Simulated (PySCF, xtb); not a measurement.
trifluoroiodomethane (CF₃I), SMILES FC(I)(F)F.

Harmonic wavenumbers (cm⁻¹) from GFN2-xTB (xtb 6.7.1) at its own minimum, in rising order: 255, 255, 275, 477, 477, 660, 1017, 1112, 1112.

Problem. What does r2SCAN-D4/def2-SVP in PySCF give at its own minimum? (The exact figures need the calculation; the answer reports its results.)

Solution. 268, 268, 275, 542, 542, 750, 1068, 1235, 1235. Paired by order, the mean absolute difference is 60 cm⁻¹ and the zero-point energies are 8.1 and 8.8 kcal/mol.
